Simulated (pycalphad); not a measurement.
**Effect of Sn content in Al-Zn-Sn**

Source of the numbers: pycalphad with the COST 507 light-alloy database (1999); pressure 1 atm. The data set is of 1999 and partly superseded. Phase fractions are per mole of atoms.

```csv
alloy,liquidus (K),first solid,solidus (K),phases at 620 K
Al-0.46Zn-3.35Sn (at.%),913,fcc,499,"fcc 0.96, liquid 0.04"
Al-0.46Zn-13.4Sn (at.%),879,fcc,499,"fcc 0.85, liquid 0.15"
Al-0.46Zn-26.8Sn (at.%),864,fcc,498,"fcc 0.71, liquid 0.29"
```
